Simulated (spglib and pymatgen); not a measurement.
An unreduced description of a crystal follows.

```
CELL_PARAMETERS angstrom
      0.05540    -6.29377   -11.70452
      2.33969     5.80867     4.44268
      7.28380     0.34106     2.35289
ATOMIC_POSITIONS crystal
  O  0.36427 0.43451 0.46978
  O  0.11617 0.67161 0.62708
  O  0.70197 0.24241 0.62348
  O  0.95887 0.99951 0.87518
  O  0.11257 0.68301 0.21288
  O  0.71587 0.27131 0.22678
  O  0.70197 0.86181 0.62348
  O  0.95887 0.62371 0.87518
  O  0.41217 0.96761 0.92308
  O  0.35167 0.40711 0.86258
  O  0.36427 0.81031 0.46978
  O  0.11257 0.06361 0.21288
  O  0.95667 0.01211 0.46758
  Pb 0.53447 0.34011 0.04538
  Pb 0.53257 0.33611 0.54728
  Pb 0.53447 0.83971 0.04538
  Pb 0.03637 0.34371 0.04348
  Sb 0.03507 0.84101 0.04498
  Sb 0.53407 0.83901 0.54598
  Zr 0.03517 0.84151 0.54608
  Zr 0.03517 0.33971 0.54608
```

Question: Determine the space group and list the independent atoms.

Answer: Orthorhombic, point group mm2, Pearson symbol oI42; the primitive cell holds 21 atoms. Sites, in one of the equivalent choices of origin:

Space group Imm2 (No. 44); a = 7.6206 Å, b = 7.6780 Å, c = 10.8535 Å, α = β = γ = 90.00°

| atom | site | symmetry | x | y | z |
|---|---|---|---|---|---|
| Zr | 4d | m.. | 0.0000 | 0.2491 | 0.5004 |
| Sb | 4c | .m. | 0.2495 | 0.0000 | 0.7498 |
| Pb | 4d | m.. | 0.0000 | 0.2498 | 0.9997 |
| Pb | 4c | .m. | 0.2519 | 0.0000 | 0.2497 |
| O | 2b | mm2 | 0.5000 | 0.0000 | 0.0814 |
| O | 2b | mm2 | 0.0000 | 0.5000 | 0.1811 |
| O | 8e | 1 | 0.2053 | 0.3097 | 0.3725 |
| O | 2a | mm2 | 0.0000 | 0.0000 | 0.4219 |
| O | 2a | mm2 | 0.0000 | 0.0000 | 0.8169 |
| O | 8e | 1 | 0.2973 | 0.3121 | 0.1268 |
| O | 2b | mm2 | 0.5000 | 0.0000 | 0.3774 |

Coordinates from mp-1215826 of the Materials Project (computed, not measured). Worked out with spglib and pymatgen to 0.01 Å.
